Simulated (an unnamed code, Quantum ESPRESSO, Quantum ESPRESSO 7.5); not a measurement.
## The work function of Ir(100), 5 layers, one monolayer of S on bridge sites, level by level

Wanted: work functions and the surface dipole of Ir(100), 5 layers, one monolayer of S on bridge sites at several levels, with their cost.

Calculated with Quantum ESPRESSO 7.5; plane-wave DFT, PBE, GBRV ultrasoft pseudopotentials (geometry and cross-check by the unnamed code with PAW datasets; geometry under PBE).

## (1) Starting point

The cell holds 6 atoms: 5 Ir and 1 S. Its edges and angles: a = 2.715 Å, b = 2.715 Å, c = 26.680 Å, α = 90.0°, β = 90.0°, γ = 90.0°. It derives from Ir. Vacuum lies along c.

This run has no spin polarisation although its electron count is odd. A spin-polarised state was not tried and may lie lower.

## (2) Relaxation with the unnamed code

The geometry comes first, from a plane-wave PAW code, so that the later runs on this slab share one structure.

Input file input.yaml:

```yaml
crystal:
  lattice:
    - [2.7152900398, 0.0, 0.0]
    - [0.0, 2.7152900398, 0.0]
    - [0.0, 0.0, 26.68]
  atoms:
    - { symbol: Ir, position: [0.0, 0.0, 0.3110944528] }
    - { symbol: Ir, position: [0.5, 0.5, 0.3830584708] }
    - { symbol: Ir, position: [0.0, 0.0, 0.4550224888] }
    - { symbol: Ir, position: [0.5, 0.5, 0.5269865067] }
    - { symbol: Ir, position: [0.0, 0.0, 0.5989505247] }
    - { symbol: S, position: [0.5, 0.0, 0.675841024] }
kpoints:
  mp_grid: { grid: [10, 10, 1] }
hamiltonian:
  xc: pbe
scf:
  occupations: { method: fermi_dirac, width: 0.1 }
  convergence: { dr2_threshold: 1.0e-08 }
efield:
  axis: 3
  dipole_correction: true
  ramp_position: 0.97
  ramp_width: 0.04
relax:
  f_tol: 0.01
  constraints: [{ sites: [0, 1, 2] }]
output:
  write_potential: true
  write_density: true
  volumetric_format: npy
```

Command:

```bash
$ dft run input.yaml --threads 4 --pin off --max-ram 8192MiB --backend cpu --events-out ev --progress --plain --runs-dir out
```

Numbers of over 12 decimals in the logs are rounded to 6 here.

The log of the run:

```text
Engine: dft, x86_64-unknown-linux-gnu
Pseudopotentials: kind: paw
Pseudopotential: Ir, paw, valence charge 17, recommended cutoff 420 eV (normal), Ir.paw
Pseudopotential: S, paw, valence charge 6, recommended cutoff 420 eV (normal), S.paw
Functional definition: PBE
  parameter kappa = 0.804
  parameter beta = 0.066725
  exchange = pbe_x(kappa = kappa, mu = beta*pi^2/3)
  correlation = pbe_c(beta = beta)
Crystal: 6 atoms, lattice volume = 196.706 Å³
Basis set: ecut = 420 eV, 3917 PW (Γ), exchange–correlation on 40×40×360 points (8 copies of the dense FFT grid, shifted against one another)
Bands: 55, of which v1, the nominal top of the filled ones, is band 46 counted from 1 (45 counted from 0)
Symmetry: 4 space group operations
Space group: Pmm2 (ITA 25), of the structure as read, at distance tolerance 5.8e-5 Å
k-points: 36 of 100
Non-local potential: Ir, projectors of the file, l = 0: 3, l = 1: 2, l = 2: 2, l = 3: 1
Non-local potential: S, projectors of the file, l = 0: 2, l = 1: 2, l = 2: 2
PAW form: soft (Blöchl's): semilocal exchange-correlation on the pseudo side does not see the compensation charge
PAW one-centre angular grid: Ir, 590 points (default); XC on 64 Gauss nodes
PAW one-centre angular grid: S, 110 points (default); XC on 64 Gauss nodes
Initial density: superposition of atomic densities (neutral atoms: chi_scale 0, normalization atom), corrected by the library's trained network
Initial wavefunctions: pseudopotential atomic-orbital guess
Functional: x = pbe(κ = 0.804, μ = 0.219515), c = pbe(β = 0.066725)
SCF iter   1: F=—  HF=-60577.077285 eV  |F-HF|=—  |Δ(HF+E_count)|=         —  Δρ=1.77e-2  dr2=1.78e1  ethr=1.77e-3  p=0.051 e·Å  D=4.68e-2 V/Å  ΔV_dip=-1.25 eV  dr2_dipole=7.76e0  V_vac-E_F(+/−)=4.05/5.30 eV  ⟨swp⟩=8.6  Hψ=9083  notcnv=0
efield: sawtooth ramp at fractional position 0.9700 (set: `efield.ramp_position`, or a place that a band, a saddle search or an elastic batch's reference lends), width 0.0400; the density the first Hamiltonian is built on has a dipole p = 0.051 e·Å; the dipole correction subtracts the counter field D = 4.68e-2 V/Å, which shifts the + side's vacuum level by -1.25 eV against the − side's; the planar-averaged density in the ramp window peaks in size at 1.8e-5 e/Å³
preconditioner: auto → LDOS  [metal: Δε(μ)=0.018 eV  Ē_g=6.603 eV  σ=0.100 eV  W_gap=0.04  n_scr=40 (ndim 8)  ℏωp=18.9 eV  f_vac=0.514  D(μ)=5.45/eV (n_scr^D=18)  β→1.0]
SCF iter   2: F=—  HF=-60576.806170 eV  |F-HF|=—  |Δ(HF+E_count)|=   2.71e-1  Δρ=6.12e-3  dr2=1.17e0  ethr=1.77e-3  p=0.017 e·Å  D=1.53e-2 V/Å  ΔV_dip=-0.41 eV  dr2_dipole=5.61e-1  V_vac-E_F(+/−)=5.06/5.47 eV  ⟨swp⟩=2.8  Hψ=2577  notcnv=0  defer=12
SCF iter   3: F=—  HF=-60576.785237 eV  |F-HF|=—  |Δ(HF+E_count)|=   2.09e-2  Δρ=1.27e-3  dr2=3.83e-2  ethr=1.28e-3  p=0.030 e·Å  D=2.73e-2 V/Å  ΔV_dip=-0.73 eV  dr2_dipole=1.65e-2  V_vac-E_F(+/−)=4.77/5.50 eV  ⟨swp⟩=2.0  Hψ=2185  notcnv=0  defer=12
SCF iter   4: F=—  HF=-60576.782826 eV  |F-HF|=—  |Δ(HF+E_count)|=   2.41e-3  Δρ=3.13e-4  dr2=1.18e-3  ethr=4.21e-5  p=0.030 e·Å  D=2.75e-2 V/Å  ΔV_dip=-0.73 eV  dr2_dipole=3.96e-4  V_vac-E_F(+/−)=4.82/5.55 eV  ⟨swp⟩=2.0  Hψ=2986  notcnv=0  defer=12
SCF iter   5: F=—  HF=-60576.782858 eV  |F-HF|=—  |Δ(HF+E_count)|=   3.13e-5  Δρ=8.99e-5  dr2=3.01e-5  ethr=1.30e-6  p=0.030 e·Å  D=2.76e-2 V/Å  ΔV_dip=-0.74 eV  dr2_dipole=8.63e-8  V_vac-E_F(+/−)=4.82/5.56 eV  ⟨swp⟩=1.6  Hψ=2230  notcnv=0  defer=12
SCF iter   6: F=—  HF=-60576.782888 eV  |F-HF|=—  |Δ(HF+E_count)|=   3.02e-5  Δρ=5.36e-5  dr2=9.25e-6  ethr=3.31e-8  p=0.031 e·Å  D=2.81e-2 V/Å  ΔV_dip=-0.75 eV  dr2_dipole=2.62e-7  V_vac-E_F(+/−)=4.82/5.57 eV  ⟨swp⟩=3.1  Hψ=4424  notcnv=0  defer=12
SCF iter   7: F=—  HF=-60576.782652 eV  |F-HF|=—  |Δ(HF+E_count)|=   2.36e-4  Δρ=1.85e-5  dr2=1.55e-6  ethr=1.02e-8  p=0.031 e·Å  D=2.81e-2 V/Å  ΔV_dip=-0.75 eV  dr2_dipole=2.26e-8  V_vac-E_F(+/−)=4.82/5.57 eV  ⟨swp⟩=2.4  Hψ=3222  notcnv=0  defer=12
SCF iter   8: F=—  HF=-60576.782652 eV  |F-HF|=—  |Δ(HF+E_count)|=   2.76e-7  Δρ=4.95e-6  dr2=8.55e-8  ethr=1.70e-9  p=0.031 e·Å  D=2.82e-2 V/Å  ΔV_dip=-0.75 eV  dr2_dipole=7.67e-10  V_vac-E_F(+/−)=4.82/5.57 eV  ⟨swp⟩=2.0  Hψ=2857  notcnv=0  defer=12
SCF iter   9: F=—  HF=-60576.782652 eV  |F-HF|=—  |Δ(HF+E_count)|=   1.37e-7  Δρ=2.00e-6  dr2=3.04e-8  ethr=1.10e-11  p=0.031 e·Å  D=2.82e-2 V/Å  ΔV_dip=-0.75 eV  dr2_dipole=6.74e-9  V_vac-E_F(+/−)=4.82/5.57 eV  ⟨swp⟩=11.1  Hψ=15599  notcnv=0
SCF iter  10: F=-60576.782652 eV  HF=-60576.782652 eV  |F-HF|=9.83e-9  |Δ(HF+E_count)|=   2.50e-8  Δρ=6.16e-7  dr2=1.33e-9  ethr=1.10e-11  p=0.031 e·Å  D=2.82e-2 V/Å  ΔV_dip=-0.75 eV  dr2_dipole=4.75e-11  V_vac-E_F(+/−)=4.82/5.57 eV  ⟨swp⟩=8.3  Hψ=14138  notcnv=0
SCF 1 converged in 10 iterations: F = -60576.782652 eV  dr2 = 1.33e-9
  greatest PAW one-centre occupation: 1.000 electrons in one spin orbital (limit 2), on the Ir atom at site 2 (counted from 0), in its partial waves of l = 0
relax step   1: F+E_penalty+E_count = -60576.78265216 eV  Δ(F+E_penalty+E_count) = +0.000e0 eV  max|allowed force component| = 1.591e0 eV/Å  Δτ_max = 0.0000 Å  (10 SCF iters, accepted)
Initial density: handed on by an earlier stage of this run
Initial wavefunctions: those handed on with the density
iter 1 solved again at ethr=7.60e-5 eV; its pass at ethr=3.10e-3 eV (dr2=6.91e-2 eV) is discarded
SCF iter   1: F=—  HF=-60576.923598 eV  |F-HF|=—  |Δ(HF+E_count)|=         —  Δρ=8.60e-3  dr2=6.86e-2  ethr=7.60e-5  p=0.031 e·Å  D=2.82e-2 V/Å  ΔV_dip=-0.75 eV  dr2_dipole=6.15e-5  V_vac-E_F(+/−)=4.83/5.58 eV  ⟨swp⟩=2.0  Hψ=8291  notcnv=0  defer=6
efield: sawtooth ramp at fractional position 0.9700 (set: `efield.ramp_position`, or a place that a band, a saddle search or an elastic batch's reference lends), width 0.0400; the density the first Hamiltonian is built on has a dipole p = 0.031 e·Å; the dipole correction subtracts the counter field D = 2.82e-2 V/Å, which shifts the + side's vacuum level by -0.75 eV against the − side's; the planar-averaged density in the ramp window peaks in size at 7.9e-7 e/Å³
preconditioner: auto → LDOS  [metal: Δε(μ)=0.031 eV  Ē_g=6.665 eV  σ=0.100 eV  W_gap=0.08  n_scr=40 (ndim 8)  ℏωp=18.9 eV  f_vac=0.512  D(μ)=5.83/eV (n_scr^D=22)  β→1.0]
SCF iter   2: F=—  HF=-60576.928184 eV  |F-HF|=—  |Δ(HF+E_count)|=   4.59e-3  Δρ=3.83e-3  dr2=5.74e-2  ethr=7.53e-5  p=0.037 e·Å  D=3.45e-2 V/Å  ΔV_dip=-0.92 eV  dr2_dipole=7.28e-6  V_vac-E_F(+/−)=4.62/5.54 eV  ⟨swp⟩=2.7  Hψ=3911  notcnv=0  defer=6
[...]
SCF iter   2: F=—  HF=-60576.952105 eV  |F-HF|=—  |Δ(HF+E_count)|=   7.64e-3  Δρ=1.76e-3  dr2=1.44e-2  ethr=3.71e-4  p=0.040 e·Å  D=3.69e-2 V/Å  ΔV_dip=-0.98 eV  dr2_dipole=5.57e-7  V_vac-E_F(+/−)=4.58/5.56 eV  ⟨swp⟩=2.0  Hψ=2766  notcnv=0  defer=10
SCF iter   3: F=—  HF=-60576.951620 eV  |F-HF|=—  |Δ(HF+E_count)|=   4.84e-4  Δρ=1.42e-3  dr2=9.99e-3  ethr=1.58e-5  p=0.038 e·Å  D=3.47e-2 V/Å  ΔV_dip=-0.92 eV  dr2_dipole=4.86e-5  V_vac-E_F(+/−)=4.63/5.56 eV  ⟨swp⟩=2.9  Hψ=3955  notcnv=0  defer=10
SCF iter   4: F=—  HF=-60576.948958 eV  |F-HF|=—  |Δ(HF+E_count)|=   2.66e-3  Δρ=3.23e-4  dr2=3.98e-4  ethr=1.10e-5  p=0.038 e·Å  D=3.52e-2 V/Å  ΔV_dip=-0.94 eV  dr2_dipole=8.24e-8  V_vac-E_F(+/−)=4.62/5.56 eV  ⟨swp⟩=2.2  Hψ=2879  notcnv=0  defer=10
SCF iter   5: F=—  HF=-60576.948807 eV  |F-HF|=—  |Δ(HF+E_count)|=   1.50e-4  Δρ=8.31e-5  dr2=3.52e-5  ethr=4.37e-7  p=0.038 e·Å  D=3.53e-2 V/Å  ΔV_dip=-0.94 eV  dr2_dipole=1.64e-8  V_vac-E_F(+/−)=4.62/5.56 eV  ⟨swp⟩=2.8  Hψ=3659  notcnv=0  defer=10
SCF iter   6: F=—  HF=-60576.948824 eV  |F-HF|=—  |Δ(HF+E_count)|=   1.61e-5  Δρ=1.78e-5  dr2=7.93e-7  ethr=3.87e-8  p=0.038 e·Å  D=3.53e-2 V/Å  ΔV_dip=-0.94 eV  dr2_dipole=5.83e-9  V_vac-E_F(+/−)=4.62/5.56 eV  ⟨swp⟩=2.3  Hψ=3361  notcnv=0  defer=10
SCF iter   7: F=—  HF=-60576.948593 eV  |F-HF|=—  |Δ(HF+E_count)|=   2.31e-4  Δρ=7.36e-6  dr2=2.18e-7  ethr=8.72e-10  p=0.038 e·Å  D=3.54e-2 V/Å  ΔV_dip=-0.94 eV  dr2_dipole=2.85e-9  V_vac-E_F(+/−)=4.62/5.56 eV  ⟨swp⟩=3.2  Hψ=4090  notcnv=0  defer=10
SCF iter   8: F=-60576.948593 eV  HF=-60576.948593 eV  |F-HF|=2.46e-8  |Δ(HF+E_count)|=  8.59e-10  Δρ=1.60e-6  dr2=8.42e-9  ethr=1.10e-11  p=0.038 e·Å  D=3.54e-2 V/Å  ΔV_dip=-0.94 eV  dr2_dipole=4.52e-10  V_vac-E_F(+/−)=4.62/5.56 eV  ⟨swp⟩=9.5  Hψ=16752  notcnv=0
SCF 3 converged in 8 iterations: F = -60576.948593 eV  dr2 = 8.42e-9
relax step   3: F+E_penalty+E_count = -60576.94859309 eV  Δ(F+E_penalty+E_count) = -3.536e-2 eV  max|allowed force component| = 6.024e-1 eV/Å  Δτ_max = 0.1945 Å  (8 SCF iters, accepted)
[...]
relax step   4: F+E_penalty+E_count = -60576.96459014 eV  Δ(F+E_penalty+E_count) = -1.600e-2 eV  max|allowed force component| = 4.713e-2 eV/Å  Δτ_max = 0.0641 Å  (7 SCF iters, accepted)
SCF iter   1: F=—  HF=-60576.964854 eV  |F-HF|=—  |Δ(HF+E_count)|=         —  Δρ=1.39e-4  dr2=3.38e-5  ethr=6.30e-7  p=0.038 e·Å  D=3.49e-2 V/Å  ΔV_dip=-0.93 eV  dr2_dipole=4.13e-7  V_vac-E_F(+/−)=4.63/5.56 eV  ⟨swp⟩=2.6  Hψ=3544  notcnv=0  defer=11
efield: sawtooth ramp at fractional position 0.9700 (set: `efield.ramp_position`, or a place that a band, a saddle search or an elastic batch's reference lends), width 0.0400; the density the first Hamiltonian is built on has a dipole p = 0.038 e·Å; the dipole correction subtracts the counter field D = 3.49e-2 V/Å, which shifts the + side's vacuum level by -0.93 eV against the − side's; the planar-averaged density in the ramp window peaks in size at 4.7e-7 e/Å³
preconditioner: auto → LDOS  [metal: Δε(μ)=0.022 eV  Ē_g=6.767 eV  σ=0.100 eV  W_gap=0.06  n_scr=40 (ndim 8)  ℏωp=18.9 eV  f_vac=0.518  D(μ)=5.75/eV (n_scr^D=18)  β→1.0]
SCF iter   2: F=—  HF=-60576.964897 eV  |F-HF|=—  |Δ(HF+E_count)|=   4.24e-5  Δρ=8.44e-5  dr2=3.48e-5  ethr=3.72e-8  p=0.038 e·Å  D=3.48e-2 V/Å  ΔV_dip=-0.93 eV  dr2_dipole=2.31e-7  V_vac-E_F(+/−)=4.63/5.56 eV  ⟨swp⟩=3.0  Hψ=4529  notcnv=0  defer=11
SCF iter   3: F=—  HF=-60576.964891 eV  |F-HF|=—  |Δ(HF+E_count)|=   5.32e-6  Δρ=2.51e-5  dr2=3.03e-6  ethr=3.72e-8  p=0.038 e·Å  D=3.48e-2 V/Å  ΔV_dip=-0.93 eV  dr2_dipole=2.01e-8  V_vac-E_F(+/−)=4.63/5.56 eV  ⟨swp⟩=2.1  Hψ=3085  notcnv=0  defer=11
SCF iter   4: F=—  HF=-60576.964663 eV  |F-HF|=—  |Δ(HF+E_count)|=   2.28e-4  Δρ=3.44e-6  dr2=5.84e-8  ethr=3.33e-9  p=0.038 e·Å  D=3.48e-2 V/Å  ΔV_dip=-0.93 eV  dr2_dipole=9.52e-9  V_vac-E_F(+/−)=4.63/5.56 eV  ⟨swp⟩=2.8  Hψ=3526  notcnv=0  defer=11
SCF iter   5: F=-60576.964663 eV  HF=-60576.964663 eV  |F-HF|=1.11e-8  |Δ(HF+E_count)|=   3.62e-8  Δρ=1.39e-6  dr2=7.96e-9  ethr=1.10e-11  p=0.038 e·Å  D=3.48e-2 V/Å  ΔV_dip=-0.93 eV  dr2_dipole=8.16e-11  V_vac-E_F(+/−)=4.63/5.56 eV  ⟨swp⟩=11.1  Hψ=15460  notcnv=0
SCF 5 converged in 5 iterations: F = -60576.964663 eV  dr2 = 7.96e-9
relax step   5: F+E_penalty+E_count = -60576.96466308 eV  Δ(F+E_penalty+E_count) = -7.294e-5 eV  max|allowed force component| = 5.799e-4 eV/Å  Δτ_max = 0.0028 Å  (5 SCF iters, accepted)
NSCF: frozen V_eff on 36 k-points
the band table was solved once a step of the walk had ended and its energy, with any forces and stress, was formed, with the checks that follow a solve (9638 applications of the Hamiltonian). They found nothing against the state; the energy, forces and stress were not computed again (output.eigenvalues in the input reference)
WARN: The output density's exchange-correlation potential varies sharply where the density is thin. Do not read a vacuum level from v_tot or v_xc, or from such a field of the output density. On a cell that repeats whose density bears no net charge and no dipole along the vacuum's axis use v_es (v_loc + v_h of the components); under efield.dipole_correction with no amplitude use v_es + v_field, which holds any externa [...]
SCF converged after 5 iterations
Free energy (F): -60576.964663 eV
Harris-Foulkes:  -60576.964663 eV  (|F-HF|=1.11e-8)
Internal energy: -60576.774472 eV  (E = F + TS)
E sigma→0 (E₀):  -60576.869567 eV
Entropy (-TS):   -0.190191 eV (-31.699 meV/atom)
Fermi energy:    7.143343 eV
Dipole field:    D = 0.034813 V/Å  (p = 0.037844 e·Å, saw-weighted, corrected)
Work function:   Φ+ = 4.6314 eV   Φ− = 5.5602 eV
Levels:          The Fermi level and band energies are counted from a zero that moves with the ramp; work functions are not
--- Per-component energies (eV) ---
  E_band       = -1975.701230
  E_kinetic    = 3219.698424
  E_local      = -171403.222448  (includes V_loc(G=0)·N_el)
  E_nonlocal   = 393.355127
  E_hartree    = 84281.237138
  E_xc         = -1434.735282
  E_vxc        = -1584.901023  (∫ρ·V_xc dr)
  E_paw        = -46717.572217  (= ΣΔE_a)
  E_vpaw       = -1164.781533  (= ΣTr[D̂ρ^β])
  E_aug_tail   = 0.000277  (compensation charges beyond the density's cutoff)
  E_efield     = 0.000659  (sawtooth field / dipole correction)
  E_vefield    = 1.665745  (∫n·V_field dr)
  E_ewald      = 71084.463851
  E_smearing   = -0.190191  (= −TS)
  E_closure    = -0.000000  (closes the sum)
  Σ components = -60576.964663   (vs F -60576.964663, Δ=0.00e0)
--- Forces (eV/Å), atoms counted from 1 ---
  atom   1  Ir     0.00000000     0.00000000     0.54496338
  atom   2  Ir    -0.00000000     0.00000000    -0.88831024
  atom   3  Ir     0.00000000     0.00000000     0.34295848
  atom   4  Ir    -0.00000000     0.00000000    -0.00020632
  atom   5  Ir     0.00000000     0.00000000     0.00057994
  atom   6  S      0.00000000     0.00000000     0.00000213
  max |Σ_I F_I| component: 1.26e-5 eV/Å
--- Band table (eV; the first three rows and the last of 36) ---
  k-point 0: bands = [... 42 lower, 6.2512, 6.7267, 6.7385, 6.8483, 7.2293, 7.7648, 8.1242, 8.1287, ... 5 higher]
  k-point 1: bands = [... 42 lower, 6.1307, 6.2571, 6.7369, 6.7548, 7.2829, 7.4648, 7.6222, 7.9172, ... 5 higher]
  k-point 2: bands = [... 42 lower, 5.9149, 6.0612, 6.3669, 6.3977, 6.8310, 7.2491, 7.3890, 7.9031, ... 5 higher]
  k-point 35: bands = [... 42 lower, 7.9495, 8.5790, 8.6620, 8.6879, 8.7575, 8.8408, 9.4444, 9.6741, ... 5 higher]
--- Relaxed structure (5 steps of the walk, 5 accepted, 0 SCFs on fresh bases) ---
  F+E_penalty+E_count = -60576.96466308 eV   max|allowed force component| = 5.799e-4 eV/Å
  atoms:
    - { symbol: Ir, position: [0.0, 0.0, 0.3110944528] }
    - { symbol: Ir, position: [0.500000, 0.500000, 0.3830584708] }
    - { symbol: Ir, position: [0.0, 0.0, 0.455022] }
    - { symbol: Ir, position: [0.500000, 0.500000, 0.528241] }
    - { symbol: Ir, position: [6.4790592942212905e-18, 0.0, 0.602910] }
    - { symbol: S, position: [0.500000, 0.0, 0.672078] }
```

The job ended after 53 s (4 threads of Intel Xeon Platinum 8175M at 2.50GHz (Skylake/Cascade Lake), shared host; peak memory 0.73 GiB; 3.4 min of CPU time).

Step by step:

```
step  energy less that of the first step (eV)  largest force component (eV/Å)
   1                                   0.0000                          1.5906
   2                                  -0.1306                          0.7146
   3                                  -0.1659                          0.6024
   4                                  -0.1819                          0.0471
   5                                  -0.1820                          0.0006
```

The atoms that moved most (Å):

```
atom     dx     dy      dz  length
 Ir5  0.000  0.000   0.106   0.106
  S6  0.000  0.000  -0.100   0.100
 Ir4  0.000  0.000   0.033   0.033
```

Final coordinates:

```xyz
6
Lattice="2.7153 0.0000 0.0000 0.0000 2.7153 0.0000 0.0000 0.0000 26.6800" Properties=species:S:1:pos:R:3
Ir    0.0000    0.0000    8.3000
Ir    1.3576    1.3576   10.2200
Ir    0.0000    0.0000   12.1400
Ir    1.3576    1.3576   14.0935
Ir    0.0000    0.0000   16.0856
S     1.3576    0.0000   17.9311
```

The relaxation lowers the energy by 30 meV an atom. Held were the atoms numbered 1, 2 and 3; the forces quoted are those on the free ones.

This step gave:

```
free energy                     : -60576.9647 eV
energy at zero smearing         : -60576.8696 eV
smearing term TS                : 0.1902 eV
Fermi energy                    : 7.143 eV
symmetry operations             : 4
work function of the upper face : 4.631 eV
work function of the lower face : 5.560 eV
dipole along the normal         : 0.03784 e·Å
```

(Part 1 of 5 ends here.)

[Logs are printed without paths, hosts, clocks, repeated set-up lines and the standing remarks that a program may print on its own settings, such as how far it seeks lower states.]

[Hosts, paths, dates, database ids (printed as entryN), source tags and the programs' standing remarks are cut or masked in the printed files.]

[Maps of the electrostatic potential energy from the unnamed code leave out the sawtooth potential of an applied field or a dipole correction, so their vacuum need not be flat; planar profiles and work functions include it.]
